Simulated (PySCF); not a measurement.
Gas-phase reaction: 2 B3O3H3 = 6 BO + 3 H2

Energies from PySCF (xtb for GFN2), thermal terms from the rigid-rotor harmonic-oscillator model, ideal gas at 1 bar. 'Table' is the NASA 1993 thermochemical table (part measured, part estimated). After a fit of one offset per element over all species, the range-separated, M06-2X, PBE0/def2-QZVP and CCSD(T)/def2-TZVPP enthalpies, where run, lie to one side of the table for B3O3H3 (+31 kJ/mol), BO (+18 kJ/mol): a fault of the table's entry, another state or a shared error of the levels is possible; this was not checked at source. † marks an energy on the PBE0/def2-TZVP geometry and frequencies; other levels use their own. MP2 and CCSD(T) freeze the core. 6-31G* has spherical d functions here. Open shells (unrestricted): BO (multiplicity 2); the rest are closed-shell singlets. GFN2 has no spin-polarisation term. B3LYP is the form with VWN-RPA correlation. MP2 isn't extrapolated to the basis-set limit. CCSD(T) isn't extrapolated to the basis-set limit. The table's entry may be an old estimate for B3O3H3, BO (not checked at source).

| level | ΔH°(298 K), kJ |
|---|---|
| table | 2435.1 |
| B3LYP/6-31G* | (withheld) |
| CCSD(T)/def2-SVP† | 2316.5 |
| GFN2-xTB | (withheld) |
| M06-2X/def2-TZVP† | (withheld) |
| MP2/def2-SVP† | 2317.8 |
| PBE0/def2-TZVP | (withheld) |
| LDA/def2-TZVP† | 2720.3 |
| ωB97X-V/def2-TZVP† | 2522.3 |

Question: What belongs in the gaps?

Answer: 
- B3LYP/6-31G*, ΔH°(298 K), kJ: 2452.0
- GFN2-xTB, ΔH°(298 K), kJ: 2409.8
- M06-2X/def2-TZVP†, ΔH°(298 K), kJ: 2454.0
- PBE0/def2-TZVP, ΔH°(298 K), kJ: 2449.4
